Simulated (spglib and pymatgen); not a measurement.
Total pair distribution g(r) of the ideal crystal, all pairs weighted alike, broadened by a Gaussian of σ = 0.08 Å:

(r (Å), g(r)): (2.2, 0.00); (2.3, 0.05); (2.4, 0.75); (2.5, 2.36); (2.6, 2.38); (2.7, 2.11); (2.8, 2.25); (2.9, 3.04); (3.0, 2.75); (3.1, 1.07); (3.2, 0.16); (3.3, 0.03); (3.4, 0.29); (3.5, 0.89); (3.6, 0.67); (3.7, 0.53); (3.8, 0.83); (3.9, 0.50); (4.0, 0.43); (4.1, 0.38); (4.2, 0.47); (4.3, 1.19); (4.4, 2.39); (4.5, 1.91); (4.6, 2.00); (4.7, 1.73); (4.8, 0.83); (4.9, 0.27); (5.0, 0.21); (5.1, 0.56); (5.2, 0.54); (5.3, 0.87); (5.4, 0.97); (5.5, 0.38); (5.6, 0.69); (5.7, 1.31); (5.8, 1.57); (5.9, 2.07); (6.0, 1.51)

**Question.** Which structure gives this pair distribution?
A) Dy7(TePd)2, Imm2 (No. 44), a = 3.9481 Å, b = 15.7253 Å, c = 9.6457 Å, α = β = γ = 90.00°
B) SbTePd, P2₁3 (No. 198), a = b = c = 6.6066 Å, α = β = γ = 90.00°
C) Ni6SnTe2, I4mm (No. 107), a = b = 3.7950 Å, c = 19.3626 Å, α = β = γ = 90.00°
D) Ni(TePd)2, Ibam (No. 72), a = 6.3665 Å, b = 11.4497 Å, c = 5.1230 Å, α = β = γ = 90.00°

**Answer.** D, Ni(TePd)2, Ibam (No. 72), a = 6.3665 Å, b = 11.4497 Å, c = 5.1230 Å, α = β = γ = 90.00°

Other candidates: Ni6SnTe2, DFT-relaxed, Materials Project mp-1219797; Dy7(TePd)2, DFT-relaxed, Materials Project mp-1212830; SbTePd, DFT-relaxed, Materials Project mp-10850.

Structure: Materials Project mp-12463, relaxed with DFT. Worked out with spglib and pymatgen to 0.01 Å.
